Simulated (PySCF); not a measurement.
Gas-phase reaction: 2 HPO₂ + P₂ ⇌ 4 PO + 2 H

Method: PySCF energies plus ideal-gas RRHO corrections (1 bar). † marks an energy on the PBE0/def2-TZVP geometry and frequencies; other levels use their own. 6-31G* has spherical d functions here. Open shells (unrestricted): PO (multiplicity 2, electronic degeneracy 4), H (multiplicity 2); the rest are closed-shell singlets. Spin-orbit splitting is ignored; it lowers the true energy and changes the entropy of PO. B3LYP is the form with VWN-RPA correlation. HPO₂: computed as isolated molecules; such fragments, hydroxides, amides, oligomers or adducts are transient or little studied in the gas. The harmonic model lacks anharmonicity and excited electronic states, which grow with temperature; levels with a mode under 35 cm⁻¹ are left out. Internal rotation in HPO₂ is treated as a harmonic vibration of one conformer, which makes the entropy rough.

ΔH° and ΔS° at 298 K: B3LYP/6-31G* 1028 kJ, 383 J/K; B3LYP/def2-TZVP† 1040 kJ, 384 J/K; BLYP/def2-TZVP† 1002 kJ, 384 J/K.

Question: With the heat capacities included, give log10 K (1 bar) at 600, 800, 1000, 1600, 2500 K from B3LYP/6-31G*, B3LYP/def2-TZVP†, BLYP/def2-TZVP†.

Answer: 
```json
[
 {"T (K)": "600", "B3LYP/6-31G*": "-69.2", "B3LYP/def2-TZVP†": "-70.2", "BLYP/def2-TZVP†": "-66.9"},
 {"T (K)": "800", "B3LYP/6-31G*": "-46.7", "B3LYP/def2-TZVP†": "-47.5", "BLYP/def2-TZVP†": "-45.0"},
 {"T (K)": "1000", "B3LYP/6-31G*": "-33.2", "B3LYP/def2-TZVP†": "-33.8", "BLYP/def2-TZVP†": "-31.8"},
 {"T (K)": "1600", "B3LYP/6-31G*": "-12.9", "B3LYP/def2-TZVP†": "-13.2", "BLYP/def2-TZVP†": "-12.0"},
 {"T (K)": "2500", "B3LYP/6-31G*": "-0.7", "B3LYP/def2-TZVP†": "-0.9", "BLYP/def2-TZVP†": "-0.1"}
]
```
